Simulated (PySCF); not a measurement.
BeF, SMILES [Be+][F], charge +1. Atoms are numbered in the order given.

```xyz
2

Be     0.0000     0.0000    -0.9123
F      0.0000     0.0000     0.4055
```
Charge +1, spin multiplicity 1.

Geometry optimised at PBE0-D3(BJ)/def2-TZVPD. The spin state was assumed, not searched.

Two levels are set side by side: PBE/pcSseg-2 (PySCF) and HF/pcSseg-2 (PySCF). GIAO shifts against CFCl3 (¹⁹F) at the same level; non-relativistic, no solvent, atoms listed together averaged. Differences are taken from unrounded values.

```tsv
quantity	PBE
δ(¹⁹F) of F2 (ppm)	-151.5
```

Task: These are the PBE values. What does HF give? (Estimate from the structure and the level; the computed values follow.)

Result: 
| quantity | HF | PBE minus HF |
|---|---|---|
| δ(¹⁹F) of F2 (ppm) | -87.5 | -64.0 |

Rough cost on one machine, each run with all the roots and properties that it gave: HF against PBE within a factor of 2.
